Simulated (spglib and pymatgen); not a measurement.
Dy2Mg: a form to analyse

Space group Cmcm (No. 63); a = 3.689 Å, b = 17.131 Å, c = 5.434 Å, α = 90.00°, β = 90.00°, γ = 90.00°

```csv
atom,site,symmetry,x,y,z
Dy,4c,m2m,0.0000,0.0912,0.7500
Dy,4c,m2m,0.0000,0.2273,0.2500
Mg,4c,m2m,0.0000,0.5665,0.2500
```

Task: Which reflections appear in the electron diffraction pattern down [101]?

Result: one of each Friedel pair, out to 0.70 1/Å (kinematic intensities, thin crystal, no double diffraction; above 0.5 % of the strongest):

| hkl | g (1/Å) | d (Å) | I (%) |
|---|---|---|---|
| 020 | 0.117 | 8.565 | 6.6 |
| 040 | 0.233 | 4.283 | 0.8 |
| 1 1 -1 | 0.333 | 3.005 | 2.5 |
| 1 -1 -1 | 0.333 | 3.005 | 2.5 |
| 060 | 0.350 | 2.855 | 79 |
| 1 3 -1 | 0.372 | 2.692 | 100 |
| 1 -3 -1 | 0.372 | 2.692 | 100 |
| 1 5 -1 | 0.439 | 2.279 | 0.9 |
| 1 -5 -1 | 0.439 | 2.279 | 0.9 |
| 0 10 0 | 0.584 | 1.713 | 3.4 |
| 1 9 -1 | 0.619 | 1.615 | 16 |
| 1 -9 -1 | 0.619 | 1.615 | 16 |
| 2 0 -2 | 0.655 | 1.526 | 42 |
| 2 2 -2 | 0.666 | 1.502 | 1.2 |
| 2 -2 -2 | 0.666 | 1.502 | 1.2 |
| 0 12 0 | 0.700 | 1.428 | 4.2 |

Coordinates from mp-864888 of the Materials Project (computed, not measured). (spglib and pymatgen; tolerance 0.01 Å.)
